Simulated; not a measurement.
Quick settings and what they miss: Ba₂As (P1, 6 atoms in the cell)

Self-consistent single point.

```xyz
6
Lattice="-2.5535 2.5535 9.0289 2.5535 -2.5535 9.0289 2.5535 2.5535 -9.0289" Properties=species:S:1:pos:R:3 pbc="T T T"
Ba     0.0055    -0.0534     5.6849
Ba     0.0214     0.0548    12.3632
Ba     2.5689     0.0789    -0.0178
Ba     0.0170     2.5170     0.0590
As     0.0022    -0.0320     2.3648
As    -0.0615    -0.0117    15.6615
```

Computed with PBEsol, PAW files made with PBE (plane waves).

Base settings: basis.ecutwfc = 30.9 Ry; kpoints.mp_grid.grid = 4 4 5; hamiltonian.xc = pbesol; hamiltonian.pseudopotentials = {kind: paw} (the program's default PAW files); scf.occupations.method = fermi_dirac; scf.occupations.width = 0.0073 Ry.

Tight run (finer mesh or higher cutoff; not a proven limit): basis.ecutwfc: 30.9 Ry → 43.4 Ry; kpoints.mp_grid.grid: 4 4 5 → 6 6 7; scf.convergence.dr2_threshold: default (1e-07 eV) → 1e-09 eV. It gave Fermi level (on the code's own zero) 8.33 eV; pressure -2.14 GPa; largest force (vector length) 0.274 eV/Å.

Quick runs, as changes from the base:
- A: the base itself
- B: basis.ecutwfc: 30.9 Ry → 18.4 Ry; kpoints.mp_grid.grid: 4 4 5 → 6 6 6; scf.convergence.dr2_threshold: default (1e-07 eV) → 0.001 eV
- C: basis.ecutwfc: 30.9 Ry → 24.6 Ry; kpoints.mp_grid.grid: 4 4 5 → 2 2 2; scf.occupations.width: 0.0073 Ry → 0.0147 Ry
- D: basis.ecutwfc: 30.9 Ry → 15.4 Ry; kpoints.mp_grid.grid: 4 4 5 → 2 2 2
- E: basis.ecutwfc: 30.9 Ry → 18.4 Ry; kpoints.mp_grid.grid: 4 4 5 → 3 3 3
- F: basis.ecutwfc: 30.9 Ry → 18.4 Ry; kpoints.mp_grid.grid: 4 4 5 → 1 1 1; hamiltonian.xc: pbesol → lda; scf.occupations.method: fermi_dirac → gaussian; scf.occupations.width: 0.0073 Ry → 0.02 Ry [LDA (PW92)]

Energies are extrapolated to zero smearing width, which holds to low order in the width alone.

Dashes: time of C, D, E, F, under 30 s; energy of F, another energy zero.

† marks runs with another functional, U, potentials or spin treatment: their distance from the tight run is not a convergence error alone.

The count of work is k-points × plane waves × bands × iterations; it is no time. Core times come from one kind of shared machine and are given to one figure; runs under 30 s give none.

Pressures in the table are the program's without its Pulay estimate, at a fixed set of plane waves; the tight run's value above holds the estimate.

The starting cell comes from a database of computed structures (which also holds hypothetical and non-ambient phases and stackings), without a prior relaxation at this level. Its atoms were displaced at random from the sites of space group no. 139. The run gives no clean gap (levels at the Fermi energy touch, overlap or are partly filled at this smearing), which alone does not show that the compound is a metal.

```tsv
run	energy less tight (meV/atom)	pressure less tight (GPa)	largest miss in a force vector (eV/Å)	count of work / tight	core time / tight (rough)
A	0.6	0.00	0.011	0.16	0.2
B	351.4	-10.19	0.018	0.12	0.2
C	20.6	-0.47	0.161	0.023	–
D	1785.1	-35.18	0.150	0.0096	–
E	361.7	-10.27	0.031	0.024	–
F†	–	-8.63	2.125	0.0017	–
```

Among the runs at the tight run's level, the energy misses run from 0.6 to 1785.1 meV/atom.

Keys are those of the program.
